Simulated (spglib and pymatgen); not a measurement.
Simulated powder pattern, Co Kα, λ = 1.79026 Å (kinematic, ideal powder, no thermal factors, no anomalous dispersion; the 14 strongest lines at most, above 1 %, up to 2θ = 90°):

```json
[
 {"2θ (°)": "28.97", "I/Imax (%)": "5.8"},
 {"2θ (°)": "36.10", "I/Imax (%)": "96"},
 {"2θ (°)": "36.92", "I/Imax (%)": "100"},
 {"2θ (°)": "47.60", "I/Imax (%)": "9.1"},
 {"2θ (°)": "52.59", "I/Imax (%)": "33"},
 {"2θ (°)": "60.04", "I/Imax (%)": "8.3"},
 {"2θ (°)": "65.99", "I/Imax (%)": "34"},
 {"2θ (°)": "66.52", "I/Imax (%)": "18"},
 {"2θ (°)": "72.61", "I/Imax (%)": "29"},
 {"2θ (°)": "74.14", "I/Imax (%)": "2.5"},
 {"2θ (°)": "78.59", "I/Imax (%)": "12"},
 {"2θ (°)": "85.83", "I/Imax (%)": "1.7"},
 {"2θ (°)": "89.66", "I/Imax (%)": "16"}
]
```

Q: Pick the candidate that matches the pattern.
A) LaIn2, Imma (No. 74), a = 4.7821 Å, b = 7.7405 Å, c = 9.2244 Å, α = β = γ = 90.00°
B) La2In, P6₃/mmc (No. 194), a = b = 5.6538 Å, c = 7.1569 Å, α = β = 90.00°, γ = 120.00°
C) LaF3, P6₃/mmc (No. 194), a = b = 4.1499 Å, c = 7.3265 Å, α = β = 90.00°, γ = 120.00°
D) La2O3, P-3m1 (No. 164), a = b = 3.9308 Å, c = 6.1120 Å, α = β = 90.00°, γ = 120.00°

A: B, La2In, P6₃/mmc (No. 194), a = b = 5.6538 Å, c = 7.1569 Å, α = β = 90.00°, γ = 120.00°

Other candidates: LaIn2, DFT-relaxed, Materials Project mp-22282; La2O3, DFT-relaxed, Materials Project mp-1968; LaF3, DFT-relaxed, Materials Project mp-8354.

Structure: Materials Project mp-20760, relaxed with DFT. Analysis: spglib and pymatgen, 0.01 Å.
